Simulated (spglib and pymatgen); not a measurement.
A powder of Rb$_{2}$LiTlF$_{6}$ is cubic.

Simulated powder pattern, Cu Kα, λ = 1.54184 Å (kinematic, ideal powder, no thermal factors, no anomalous dispersion; the 18 strongest lines at most, above 1 %, up to 2θ = 90°):

```json
[
 {"2θ (°)": "17.68", "I/Imax (%)": "69"},
 {"2θ (°)": "20.44", "I/Imax (%)": "5.4"},
 {"2θ (°)": "29.06", "I/Imax (%)": "100"},
 {"2θ (°)": "34.22", "I/Imax (%)": "44"},
 {"2θ (°)": "35.79", "I/Imax (%)": "2.4"},
 {"2θ (°)": "41.56", "I/Imax (%)": "40"},
 {"2θ (°)": "45.49", "I/Imax (%)": "21"},
 {"2θ (°)": "46.74", "I/Imax (%)": "2.6"},
 {"2θ (°)": "51.51", "I/Imax (%)": "42"},
 {"2θ (°)": "54.89", "I/Imax (%)": "15"},
 {"2θ (°)": "60.23", "I/Imax (%)": "25"},
 {"2θ (°)": "63.30", "I/Imax (%)": "15"},
 {"2θ (°)": "68.25", "I/Imax (%)": "19"},
 {"2θ (°)": "71.13", "I/Imax (%)": "5.6"},
 {"2θ (°)": "75.84", "I/Imax (%)": "8.3"},
 {"2θ (°)": "78.61", "I/Imax (%)": "8.4"},
 {"2θ (°)": "83.18", "I/Imax (%)": "23"},
 {"2θ (°)": "85.89", "I/Imax (%)": "11"}
]
```

### Question
Assign Miller indices and find the cell.

### Answer
With 1/d² = (h² + k² + l²)/a², the values of sin²θ stand in the ratios 3 : 4 : 8 : 11 : 12 : 16 : 19 : 20 : 24 : 27 : 32 : 35 : 40 : 43 : 48 : 51 : 56 : 59. Centring F, a = b = c = 8.691 Å, α = β = γ = 90.00°. Lines: 17.68° (111), 20.44° (200), 29.06° (220), 34.22° (311), 35.79° (222), 41.56° (400), 45.49° (331), 46.74° (420), 51.51° (422), 54.89° (511)+(333), 60.23° (440), 63.30° (531), 68.25° (620), 71.13° (533), 75.84° (444), 78.61° (711)+(551), 83.18° (642), 85.89° (731)+(553). The structure behind the pattern has space group Fm-3m (No. 225); the lines alone need not fix it.

Structure: Materials Project mp-1113693, relaxed with DFT. (spglib and pymatgen; tolerance 0.01 Å.)
